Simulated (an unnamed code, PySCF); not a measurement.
Caution: the highest occupied level lies above zero, so the state may not be bound. This triplet is an excited state, 1.94 eV above the relaxed singlet at the level frozen-core CCSD(T)/aug-cc-pVTZ // PBE0-D3(BJ)/def2-TZVPD (unnamed code).

**AlF2, SMILES `[F][Al-][F]` (excited triplet) (charge -1, multiplicity 3)**

The numbers are results of PBE0-D3(BJ)/def2-TZVPD run with PySCF, not measurements.

| Item | Result |
|---|---|
| highest occupied spin orbital | 1.87 eV |
| total energy | -12027.89 eV |
| cost | very roughly 30 core-seconds |

```xyz
3

F      1.4129    -0.3155     0.0000
Al    -0.0019     0.6393     0.0000
F     -1.4110    -0.3237     0.0000
```
Charge -1, spin multiplicity 3.
